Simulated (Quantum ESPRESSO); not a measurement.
Worked example: self-consistent single point of SrF2 (Fm-3m, 3 atoms in the cell) in Quantum ESPRESSO

Method of the run: PBE, PSlibrary PAW (PBE) pseudopotentials (plane waves; Quantum ESPRESSO).

Input:

```fortran
&CONTROL
  calculation = 'scf'
  prefix = 'scf'
  outdir = './tmp/'
  pseudo_dir = './'
  tprnfor = .true.
  tstress = .true.
/
&SYSTEM
  ibrav = 0
  nat = 3
  ntyp = 2
  ecutwfc = 55
  ecutrho = 385
  occupations = 'smearing'
  smearing = 'gaussian'
  degauss = 0.0036749
/
&ELECTRONS
  conv_thr = 1.0d-10
  mixing_beta = 0.4
/
ATOMIC_SPECIES
Sr    87.6200  Sr.pbe-spn-kjpaw_psl.1.0.0.UPF
F     18.9984  F.pbe-n-kjpaw_psl.1.0.0.UPF
ATOMIC_POSITIONS {crystal}
Sr    0.0000000000    0.0000000000    0.0000000000
F     0.7500000000    0.7500000000    0.7500000000
F     0.2500000000    0.2500000000    0.2500000000
K_POINTS {automatic}
8 8 8  1 1 1
CELL_PARAMETERS {bohr}
   0.0000000000     5.5407658145     5.5407658145
   5.5407658145     0.0000000000     5.5407658145
   5.5407658145     5.5407658145     0.0000000000
```

Log, with long lists cut:

```
     file Sr.pbe-spn-kjpaw_psl.1.0.0.UPF: wavefunction(s)  4P renormalized
     file F.pbe-n-kjpaw_psl.1.0.0.UPF: wavefunction(s)  2S 2P renormalized
     Message from routine setup:
     using ibrav=0 with symmetry is DISCOURAGED, use correct ibrav instead
     G-vector sticks info
     --------------------
     sticks:   dense  smooth     PW     G-vecs:    dense   smooth      PW
     Sum        1639     931    295                43599    18883    3215

     bravais-lattice index     =            0
     lattice parameter (alat)  =       7.8358  a.u.
     unit-cell volume          =     340.2040 (a.u.)^3
     number of atoms/cell      =            3
     number of atomic types    =            2
     number of electrons       =        24.00
     number of Kohn-Sham states=           16
     kinetic-energy cutoff     =      55.0000  Ry
     charge density cutoff     =     385.0000  Ry
     scf convergence threshold =      1.0E-10
     mixing beta               =       0.4000
     number of iterations used =            8  plain     mixing
     Exchange-correlation= SLA  PW   PBX  PBC
                           (   1   4   3   4   0   0   0)

     crystal axes: (cart. coord. in units of alat)
               a(1) = (   0.000000   0.707107   0.707107 )
               a(2) = (   0.707107   0.000000   0.707107 )
               a(3) = (   0.707107   0.707107   0.000000 )

     reciprocal axes: (cart. coord. in units 2 pi/alat)
               b(1) = ( -0.707107  0.707107  0.707107 )
               b(2) = (  0.707107 -0.707107  0.707107 )
               b(3) = (  0.707107  0.707107 -0.707107 )

     ./Sr.pbe-spn-kjpaw_psl.1.0.0.UPF
     Pseudo is Projector augmented-wave + core cor, Zval = 10.0
     Shape of augmentation charge: PSQ
     Using radial grid of 1221 points,  6 beta functions with:
     Q(r) pseudized with 0 coefficients

     ./F.pbe-n-kjpaw_psl.1.0.0.UPF
     Pseudo is Projector augmented-wave + core cor, Zval =  7.0
     Shape of augmentation charge: PSQ
     Using radial grid of 1105 points,  4 beta functions with:
     Q(r) pseudized with 0 coefficients

     atomic species   valence    mass     pseudopotential
     Sr               10.00    87.62000     Sr( 1.00)
     F                 7.00    18.99840     F ( 1.00)

     48 Sym. Ops., with inversion, found

   Cartesian axes

     site n.     atom                  positions (alat units)
         1        Sr     tau(   1) = (   0.0000000   0.0000000   0.0000000  )
         2        F      tau(   2) = (   1.0606602   1.0606602   1.0606602  )
         3        F      tau(   3) = (   0.3535534   0.3535534   0.3535534  )

     number of k points=    60  Gaussian smearing, width (Ry)=  0.0037
                       cart. coord. in units 2pi/alat
        k(    1) = (   0.0441942   0.0441942   0.0441942), wk =   0.0078125
        k(    2) = (   0.1325825   0.1325825  -0.0441942), wk =   0.0234375
        k(    3) = (   0.2209709   0.2209709  -0.1325825), wk =   0.0234375
   [... 57 lines left out ...]

     Dense  grid:    43599 G-vectors     FFT dimensions: (  50,  50,  50)

     Smooth grid:    18883 G-vectors     FFT dimensions: (  40,  40,  40)

     Initial potential from superposition of free atoms

     starting charge      23.9926, renormalised to      24.0000

     Self-consistent Calculation

     iteration #  1     ecut=    55.00 Ry     beta= 0.40
     Davidson diagonalization with overlap
     ethr =  1.00E-02,  avg # of iterations =  6.8

     total energy              =    -379.43109281 Ry
     estimated scf accuracy    <       0.39940165 Ry

     iteration #  2     ecut=    55.00 Ry     beta= 0.40
     Davidson diagonalization with overlap
     ethr =  1.66E-03,  avg # of iterations =  2.4

     total energy              =    -379.52859193 Ry
     estimated scf accuracy    <       0.02532986 Ry

     iteration #  3     ecut=    55.00 Ry     beta= 0.40
     Davidson diagonalization with overlap
     ethr =  1.06E-04,  avg # of iterations =  4.2

     total energy              =    -379.53203974 Ry
     estimated scf accuracy    <       0.00724727 Ry

   [... 5 blocks of this kind left out ...]

     iteration #  9     ecut=    55.00 Ry     beta= 0.40
     Davidson diagonalization with overlap
     ethr =  1.09E-10,  avg # of iterations =  2.0

     total energy              =    -379.53260556 Ry
     estimated scf accuracy    <          3.1E-09 Ry

     iteration # 10     ecut=    55.00 Ry     beta= 0.40
     Davidson diagonalization with overlap
     ethr =  1.31E-11,  avg # of iterations =  2.0

     End of self-consistent calculation

          k = 0.0442 0.0442 0.0442 (  2346 PWs)   bands (ev):

   -27.3838 -16.4680 -16.0857  -9.2948  -9.2948  -9.2891   1.2768   1.2768
     1.2944   2.7289   2.7555   2.7555   9.7243  12.8486  12.8486  15.1022

          k = 0.1326 0.1326-0.0442 (  2337 PWs)   bands (ev):

   -27.3748 -16.4841 -16.1150  -9.3165  -9.3031  -9.2706   1.3414   1.3690
     1.4706   2.5217   2.6626   2.7644  10.2021  12.7927  12.9124  14.8655

   [... 58 blocks of this kind left out ...]

     the Fermi energy is     4.7307 ev

!    total energy              =    -379.53260556 Ry
     estimated scf accuracy    <          7.1E-11 Ry
     smearing contrib. (-TS)   =      -0.00000000 Ry
     internal energy E=F+TS    =    -379.53260556 Ry

     The total energy is F=E-TS. E is the sum of the following terms:
     one-electron contribution =     -60.38757807 Ry
     hartree contribution      =      44.46057165 Ry
     xc contribution           =     -37.77710461 Ry
     ewald contribution        =    -111.82015505 Ry
     one-center paw contrib.   =    -214.00833947 Ry

     convergence has been achieved in  10 iterations

     Forces acting on atoms (cartesian axes, Ry/au):

     atom    1 type  1   force =     0.00000000   -0.00000000    0.00000000
   [... zero for the other atoms too ...]

     Total force =     0.000000     Total SCF correction =     0.000000

          total   stress  (Ry/bohr**3)                   (kbar)     P=       -5.77
  -0.00003924   0.00000000   0.00000000           -5.77        0.00        0.00
   0.00000000  -0.00003924   0.00000000            0.00       -5.77        0.00
   0.00000000   0.00000000  -0.00003924            0.00        0.00       -5.77

   JOB DONE.
```

The run converged in 10 iterations.

The starting cell comes from a database of computed structures (which also holds hypothetical and non-ambient phases and stackings), without a prior relaxation at this level. Its lattice was rescaled by a random factor within 2.5 % of one.

Cost on one core of a shared machine: roughly 50 s.
